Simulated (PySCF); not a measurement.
Gas-phase reaction: GaBr + 2 Cl2 → GaCl3 + BrCl

Computed with PySCF and rigid-rotor harmonic-oscillator thermochemistry at 1 bar. † marks an energy on the PBE0/def2-TZVP geometry and frequencies; other levels use their own. CCSD(T) freezes the core. 6-31G* has spherical d functions here. All species are closed-shell singlets. B3LYP is the form with VWN-RPA correlation. Br, Ga: all electrons, no relativistic terms. CCSD(T) isn't extrapolated to the basis-set limit; its ΔH°(298 K) is -453.7 kJ in def2-SVP and -427.3 kJ in def2-TZVPP. The harmonic model lacks anharmonicity and excited electronic states, which grow with temperature; levels with a mode under 35 cm⁻¹ are left out.

| level | ΔE electronic, kJ | ΔH°(298 K), kJ | ΔS°(298 K), J/K | ΔG°(1200 K), kJ |
|---|---|---|---|---|
| B3LYP/6-31G* | -384 | -381 | -132 | -228 |
| CCSD(T)/def2-SVP† | -457 | -454 | -132 | -301 |
| CCSD(T)/def2-TZVPP† | -430 | -427 | -132 | -275 |
| r2SCAN/def2-TZVP† | -429 | -425 | -132 | -273 |
| ωB97X-V/def2-TZVP† | -427 | -423 | -132 | -271 |
ΔH° is lowest at CCSD(T)/def2-SVP† and highest at B3LYP/6-31G*. No reference value is set beside these.
